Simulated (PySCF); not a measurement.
Gas-phase reaction: AlH + NH₃ + 2 C₃H₈ ⇌ Al(CH₃)₂NH₂ + 4 CH₃

Energies from PySCF, thermal terms from the rigid-rotor harmonic-oscillator model, ideal gas at 1 bar. † marks an energy on the PBE0/def2-TZVP geometry and frequencies; other levels use their own. MP2 freezes the core. 6-31G* has spherical d functions here. Open shells (unrestricted): CH₃ (multiplicity 2); the rest are closed-shell singlets. B3LYP is the form with VWN-RPA correlation. Methyl groups turn as free rotors in Al(CH₃)₂NH₂. Al(CH₃)₂NH₂: computed as isolated molecules; such fragments, hydroxides, amides, oligomers or adducts are transient or little studied in the gas. MP2 isn't extrapolated to the basis-set limit; its ΔH°(298 K) is 481.1 kJ in def2-SVP and 459.2 kJ in def2-TZVPP. The harmonic model lacks anharmonicity and excited electronic states, which grow with temperature; levels with a mode under 35 cm⁻¹ are left out. Internal rotation in C₃H₈ is treated as a harmonic vibration of one conformer, which makes the entropy rough.

```json
[
 {"level": "B3LYP/6-31G*", "ΔE electronic, kJ": "533", "ΔH°(298 K), kJ": "470", "ΔS°(298 K), J/K": "209", "ΔG°(1800 K), kJ": "44"},
 {"level": "B3LYP/def2-TZVP†", "ΔE electronic, kJ": "476", "ΔH°(298 K), kJ": "415", "ΔS°(298 K), J/K": "206", "ΔG°(1800 K), kJ": "-3"},
 {"level": "BLYP/def2-TZVP†", "ΔE electronic, kJ": "472", "ΔH°(298 K), kJ": "410", "ΔS°(298 K), J/K": "206", "ΔG°(1800 K), kJ": "-8"},
 {"level": "M06-2X/def2-TZVP†", "ΔE electronic, kJ": "511", "ΔH°(298 K), kJ": "450", "ΔS°(298 K), J/K": "206", "ΔG°(1800 K), kJ": "32"},
 {"level": "MP2/def2-SVP†", "ΔE electronic, kJ": "542", "ΔH°(298 K), kJ": "481", "ΔS°(298 K), J/K": "206", "ΔG°(1800 K), kJ": "63"},
 {"level": "LDA/def2-TZVP†", "ΔE electronic, kJ": "660", "ΔH°(298 K), kJ": "598", "ΔS°(298 K), J/K": "206", "ΔG°(1800 K), kJ": "180"}
]
```
ΔH° is lowest at BLYP/def2-TZVP† and highest at LDA/def2-TZVP†. No reference value is set beside these.
